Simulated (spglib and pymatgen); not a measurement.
Space group Cmcm (No. 63); a = 4.8584 Å, b = 19.4306 Å, c = 4.6736 Å, α = 90.00°, β = 90.00°, γ = 90.00°

```json
[
 {"atom": "Ba", "site": "4c", "symmetry": "m2m", "x": "0.0000", "y": "0.6085", "z": "0.2500"},
 {"atom": "Cu", "site": "4c", "symmetry": "m2m", "x": "0.0000", "y": "0.1797", "z": "0.7500"},
 {"atom": "Sn", "site": "4c", "symmetry": "m2m", "x": "0.0000", "y": "0.0432", "z": "0.7500"},
 {"atom": "Sn", "site": "4c", "symmetry": "m2m", "x": "0.0000", "y": "0.2491", "z": "0.2500"}
]
```

Question: Do the factor-group analysis of the Γ-point phonons.

Answer: Point group mmm, 8 atoms in the primitive cell, 24 modes. Γ = 4Ag + 4B1g + 4B3g + 4B1u + 4B2u + 4B3u. Acoustic: B1u + B2u + B3u. IR active: 3B1u + 3B2u + 3B3u. Raman active: 4Ag + 4B1g + 4B3g. Silent: none. (Labels as in phonopy's character tables, standard setting.)

Coordinates from mp-5792 of the Materials Project (computed, not measured). By spglib and pymatgen, symprec 0.01 Å.
